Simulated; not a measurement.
Input and output of a self-consistent single point for GaN (P6_3mc, 4 atoms in the cell) (unnamed code).

Method: HSE06, default PAW files made with PBE (plane waves; the unnamed code).

```
GaN
1.0
    3.14014     0.00000     0.00000
   -1.57007     2.71944     0.00000
    0.00000     0.00000     5.11292
Ga N
2 2
Direct
  0.66667   0.33333   0.49908
  0.33333   0.66667   0.99908
  0.66667   0.33333   0.87592
  0.33333   0.66667   0.37592
```

Reference input (self-consistent single point, DFT, HSE06, plane waves, default PAW files made with PBE): basis.ecutwfc = 420 eV; kpoints.mp_grid.grid = 7 7 3; hamiltonian.xc = hse06; hamiltonian.pseudopotentials = {kind: paw} (the program's default PAW files); scf.occupations.method = fixed. This run's input differs from it in these lines:

Input for the unnamed code:
```diff
@@ -11,3 +11,3 @@
 basis:
-  ecutwfc: 420.0 eV
+  ecutwfc: 380.0 eV
 kpoints:
```

Output (repeated stretches shortened):

```
   [... inner SCF lines left out ...]
SCF 1 stopped early in 2 iterations: F = -8335.651038 eV  dr2 = 1.34e-4
Functional: x = pbe(κ = 0.804, μ = 0.2195149727645171) + 0.25 (exact − pbe) at short range (hse, ω = 0.20786987370883472 Å⁻¹), c = pbe(β = 0.06672455060314922); HSE06 as pw.x's `hse` composes it (authors' and Libxc's form: `xc: wpbeh`)
Exchange kernel: α = 0.2500, screened, ω = 0.2079 Å⁻¹, Wigner–Seitz truncation, v(0) = 1040.8691 eV·Å³, q-mesh 7×7×3, nearest image of the exchange supercell L = 15.34 Å, pair-density grid 15×15×24, without the augmentation charges, whose exchange [...]
SCF 2 stopped early in 7 iterations: F = -8336.735843 eV  dr2 = 7.03e-7
hybrid outer 1: dexx = +1.735e-2 eV, tail = 5.74e-5 eV
Exchange kernel: α = 0.2500, screened, ω = 0.2079 Å⁻¹, Wigner–Seitz truncation, v(0) = 1040.8691 eV·Å³, q-mesh 7×7×3, nearest image of the exchange supercell L = 15.34 Å, pair-density grid 15×15×24, without the augmentation charges, whose exchange [...]
SCF 3 converged in 5 iterations: F = -8336.735248 eV  dr2 = 2.15e-9
hybrid outer 2: dexx = +1.130e-6 eV, tail = 3.41e-8 eV, Δε = 3.38e-3 eV (about 9.09e-5 eV left of the loop's levels), ΔF = 2.19e-3 eV/Å (tail 6.98e-4)
hybrid SCF converged: 2 outer / 12 inner (+2 warm-up), last move |dexx| = 1.13e-6 eV, tail = 3.41e-8 eV
Stability not checked (fock_operator)
Free energy (F): -8336.735248 eV
Frozen-core exchange: fock
Internal energy: -8336.735248 eV  (E = F + TS)
E sigma→0 (E₀):  -8336.735248 eV
Fermi energy:    9.552003 eV
--- Forces (eV/Å), atoms counted from 1 ---
  atom   1  Ga     0.00000000     0.00000000    -0.00345132
  atom   2  Ga    -0.00000000    -0.00000000    -0.00345132
  atom   3  N      0.00000000     0.00000000     0.00341946
  atom   4  N     -0.00000000    -0.00000000     0.00341946
--- Stress (GPa, compression-positive) ---
        8.893261       0.000000       0.000000
        0.000000       8.893261       0.000000
        0.000000       0.000000       8.446360
  P = ⅓ Tr σ = 8.7443 GPa (87.443 kbar)
  The stress holds the Pulay correction. Without it, at fixed plane waves, as pw.x and ABINIT print it: P = 7.3340 GPa
```

The run converged, with 14 iterations in all over 3 SCF loops. Against the reference run the free energy rises by 9.0 meV/atom, the pressure moves little (8.84 to 8.74 GPa), the largest force stays at 0.003 eV/Å and the gap on the mesh moves little (3.511 to 3.506 eV).

The starting cell comes from a database of computed structures (which also holds hypothetical and non-ambient phases and stackings), without a prior relaxation at this level. Its lattice was rescaled by a random factor within 2.5 % of one. The unnamed code's pressure includes its estimate of the finite-basis (Pulay) stress. Without the estimate this run gives 7.33 GPa. The cutoff lies below the one recommended for these files.

Cost on one core of a shared machine: roughly 60 s.
